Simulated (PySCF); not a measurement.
Gas-phase reaction: SnH₂Cl₂ + HCl = SnHCl₃ + H₂

Method: PySCF energies (xtb for GFN2) plus ideal-gas RRHO corrections (1 bar). † marks an energy on the PBE0/def2-TZVP geometry and frequencies; other levels use their own. MP2 and CCSD(T) freeze the core. All species are closed-shell singlets. Sn: scalar-relativistic def2 core potential, no spin-orbit coupling. SnH₂Cl₂, SnHCl₃: computed as isolated molecules; such fragments, hydroxides, amides, oligomers or adducts are transient or little studied in the gas. MP2 isn't extrapolated to the basis-set limit. CCSD(T) isn't extrapolated to the basis-set limit.

CCSD(T)/def2-SVP† gives ΔH°(298 K) = -59 kJ.

Task: What do PBE0/def2-QZVP†, MP2/def2-SVP†, GFN2-xTB give?

Result: PBE0/def2-QZVP†: -62 kJ; MP2/def2-SVP†: -67 kJ; GFN2-xTB: -54 kJ. For scale, ΔH°(298 K) is -59 kJ at this level, -69 kJ at ωB97M-V/def2-TZVP†, and runs from -85 to -54 kJ over the 18 levels computed.
